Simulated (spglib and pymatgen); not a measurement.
Space group Cmcm (No. 63); a = 4.1324 Å, b = 11.1694 Å, c = 13.8879 Å, α = β = γ = 90.00°

```csv
atom,site,symmetry,x,y,z
Li,8f,m..,0.0000,0.7218,0.0785
Lu,4c,m2m,0.0000,0.1388,0.2500
Lu,8f,m..,0.0000,0.4304,0.1188
Ge,4c,m2m,0.0000,0.1678,0.7500
Ge,8f,m..,0.0000,0.0995,0.0452
```

Q: Generate every atomic position in the conventional cell.

A: 32 atoms, in fractional coordinates:

```
atom       x       y       z
----  ------  ------  ------
Li    0.0000  0.2782  0.5785
Li    0.0000  0.2782  0.9215
Li    0.0000  0.7218  0.0785
Li    0.0000  0.7218  0.4215
Li    0.5000  0.2218  0.0785
Li    0.5000  0.2218  0.4215
Li    0.5000  0.7782  0.5785
Li    0.5000  0.7782  0.9215
Lu    0.0000  0.1388  0.2500
Lu    0.0000  0.8612  0.7500
Lu    0.5000  0.3612  0.7500
Lu    0.5000  0.6388  0.2500
Lu    0.0000  0.4304  0.1188
Lu    0.0000  0.4304  0.3812
Lu    0.0000  0.5696  0.6188
Lu    0.0000  0.5696  0.8812
Lu    0.5000  0.0696  0.6188
Lu    0.5000  0.0696  0.8812
Lu    0.5000  0.9304  0.1188
Lu    0.5000  0.9304  0.3812
Ge    0.0000  0.1678  0.7500
Ge    0.0000  0.8322  0.2500
Ge    0.5000  0.3322  0.2500
Ge    0.5000  0.6678  0.7500
Ge    0.0000  0.0995  0.0452
Ge    0.0000  0.0995  0.4548
Ge    0.0000  0.9005  0.5452
Ge    0.0000  0.9005  0.9548
Ge    0.5000  0.4005  0.5452
Ge    0.5000  0.4005  0.9548
Ge    0.5000  0.5995  0.0452
Ge    0.5000  0.5995  0.4548
```

The structure is the DFT-relaxed one (GGA, GGA+U or r2SCAN) of Materials Project entry mp-3440. (spglib and pymatgen; tolerance 0.01 Å.)
